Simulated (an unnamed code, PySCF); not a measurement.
Isomers of C2H2: 1 is C#C, 2 is [C]=C; one conformer of each (the lowest of an xTB search), B3LYP-D3(BJ)/def2-TZVP minima.
Isomer 1 (charge 0, multiplicity 1):
```xyz
4

C      0.5860     0.0658    -0.1013
C     -0.5860    -0.0659     0.1013
H      1.6268     0.1827    -0.2812
H     -1.6268    -0.1827     0.2812
```
Isomer 2 (charge 0, multiplicity 1, Z-matrix in Å and degrees):
```
C
C 1 1.2908
H 1 1.0874 2 120.47
H 1 1.0874 3 119.08 2 180.00
```

No zero-point or thermal terms.

Cores are frozen in the correlated methods. CBS: X⁻³ extrapolation of the correlation energy, Hartree–Fock from the larger set.

Codes used: unnamed code; PySCF for the dispersion terms.

PBE/def2-TZVPP gives 45.11 kcal/mol for the electronic energy of isomer 2 less that of isomer 1.

Problem. Predict the shift from PBE, with its sign, for: PBE-D3(BJ)/def2-TZVPP, r2SCAN/def2-TZVPP, PBE0/def2-TZVPP, wB97M-V/def2-TZVPP, B2PLYP/def2-TZVPP, MP2/CBS(cc-pVTZ, cc-pVQZ), CCSD(T)/CBS(cc-pVTZ, cc-pVQZ).

Solution. PBE-D3(BJ)/def2-TZVPP -0.11; r2SCAN/def2-TZVPP -0.33; PBE0/def2-TZVPP -0.83; wB97M-V/def2-TZVPP -3.34; B2PLYP/def2-TZVPP 0.85; MP2/CBS(cc-pVTZ, cc-pVQZ) 7.79; CCSD(T)/CBS(cc-pVTZ, cc-pVQZ) 0.10 kcal/mol. 3 of 7 lie above PBE; the widest gap is to MP2/CBS(cc-pVTZ, cc-pVQZ).
